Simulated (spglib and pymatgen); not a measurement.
Space group P-3m1 (No. 164); a = 3.738 Å, b = 3.738 Å, c = 6.522 Å, α = 90.00°, β = 90.00°, γ = 120.00°

| atom | site | symmetry | x | y | z |
|---|---|---|---|---|---|
| Er | 2d | 3m. | 0.3333 | 0.6667 | 0.2836 |
| S | 1a | -3m. | 0.0000 | 0.0000 | 0.0000 |
| O | 2d | 3m. | 0.6667 | 0.3333 | 0.3708 |

Question: Which lines does a powder of this crystal give with Ag Kα radiation (λ = 0.560885 Å)?

Answer: Simulated powder pattern, Ag Kα, λ = 0.560885 Å (kinematic, ideal powder, no thermal factors, no anomalous dispersion; the 30 strongest lines at most, above 1 %, up to 2θ = 30°):

```csv
2θ (°),d (Å),I/Imax (%),hkl
4.93,6.522,4.8,(0001)
9.87,3.261,22,(0002)
9.94,3.237,20,(1 0 -1 0)
11.10,2.900,100,(0 1 -1 1)+(1 0 -1 1)
14.02,2.297,32,(1 0 -1 2)+(0 1 -1 2)
14.82,2.174,6.9,(0003)
17.26,1.869,33,(1 1 -2 0)
17.88,1.805,27,(0 1 -1 3)+(1 0 -1 3)
17.96,1.797,1.4,(1 1 -2 1)
19.81,1.631,2.5,(0004)
19.92,1.622,22,(1 1 -2 2)
19.95,1.619,3.3,(2 0 -2 0)
20.57,1.571,20,(2 0 -2 1)+(0 2 -2 1)
22.21,1.456,11,(1 0 -1 4)+(0 1 -1 4)
22.31,1.450,8.8,(0 2 -2 2)+(2 0 -2 2)
22.83,1.417,12,(1 1 -2 3)
24.83,1.304,1.5,(0005)
24.95,1.298,9.8,(2 0 -2 3)+(0 2 -2 3)
26.39,1.229,6.5,(1 1 -2 4)
26.50,1.224,2.7,(2 1 -3 0)
26.81,1.210,6.3,(0 1 -1 5)+(1 0 -1 5)
26.97,1.203,18,(1 2 -3 1)+(2 1 -3 1)
28.26,1.149,5.0,(0 2 -2 4)+(2 0 -2 4)
28.34,1.146,8.5,(2 1 -3 2)+(1 2 -3 2)
```

Coordinates from mp-12671 of the Materials Project (computed, not measured). (spglib and pymatgen; tolerance 0.01 Å.)
